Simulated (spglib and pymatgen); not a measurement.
## MgZn2 structure problem

A powder of MgZn2 is cubic.

Simulated powder pattern, Cu Kα, λ = 1.54184 Å (kinematic, ideal powder, no thermal factors, no anomalous dispersion; the 18 strongest lines at most, above 1 %, up to 2θ = 90°):

```json
[
 {"2θ (°)": "21.13", "I/Imax (%)": "66"},
 {"2θ (°)": "34.84", "I/Imax (%)": "6.6"},
 {"2θ (°)": "41.10", "I/Imax (%)": "100"},
 {"2θ (°)": "43.02", "I/Imax (%)": "74"},
 {"2θ (°)": "50.09", "I/Imax (%)": "24"},
 {"2θ (°)": "54.95", "I/Imax (%)": "15"},
 {"2θ (°)": "62.46", "I/Imax (%)": "2.2"},
 {"2θ (°)": "66.73", "I/Imax (%)": "29"},
 {"2θ (°)": "73.55", "I/Imax (%)": "29"},
 {"2θ (°)": "77.53", "I/Imax (%)": "9.8"},
 {"2θ (°)": "87.90", "I/Imax (%)": "9.8"},
 {"2θ (°)": "89.18", "I/Imax (%)": "24"}
]
```

**Question.** What lattice and cell parameters give these lines?

**Answer.** With 1/d² = (h² + k² + l²)/a², the values of sin²θ stand in the ratios 3 : 8 : 11 : 12 : 16 : 19 : 24 : 27 : 32 : 35 : 43 : 44. Centring F, a = 7.2841 Å, b = 7.2841 Å, c = 7.2841 Å, α = 90.00°, β = 90.00°, γ = 90.00°. Lines: 21.13° (111), 34.84° (220), 41.10° (311), 43.02° (222), 50.09° (400), 54.95° (331), 62.46° (422), 66.73° (511)+(333), 73.55° (440), 77.53° (531), 87.90° (533), 89.18° (622). The structure behind the pattern has space group Fd-3m, origin choice 1 (No. 227); the lines alone need not fix it.

The structure is the DFT-relaxed one (GGA, GGA+U or r2SCAN) of Materials Project entry mp-978269. Analysis: spglib and pymatgen, 0.01 Å.
